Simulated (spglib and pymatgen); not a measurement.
Space group I4/mcm (No. 140); a = 8.202 Å, b = 8.202 Å, c = 13.189 Å, α = 90.00°, β = 90.00°, γ = 90.00°

| atom | site | symmetry | x | y | z |
|---|---|---|---|---|---|
| Tb | 4c | 4/m.. | 0.0000 | 0.0000 | 0.0000 |
| Tb | 16l | ..m | 0.3443 | 0.1557 | 0.1403 |
| Bi | 4a | 422 | 0.0000 | 0.0000 | 0.2500 |
| Au | 8h | m.2m | 0.1372 | 0.3628 | 0.0000 |

**Question.** Do the factor-group analysis of the Γ-point phonons.

**Answer.** Point group 4/mmm, 16 atoms in the primitive cell, 48 modes. Γ = 3A1g + 3A2g + 2B1g + 3B2g + 5Eg + 2A1u + 5A2u + 3B1u + B2u + 8Eu. Acoustic: A2u + Eu. IR active: 4A2u + 7Eu. Raman active: 3A1g + 2B1g + 3B2g + 5Eg. Silent: 3A2g + 2A1u + 3B1u + B2u. (Labels as in phonopy's character tables, standard setting.)

Structure: Materials Project mp-1179009, relaxed with DFT. Analysis: spglib and pymatgen, 0.01 Å.
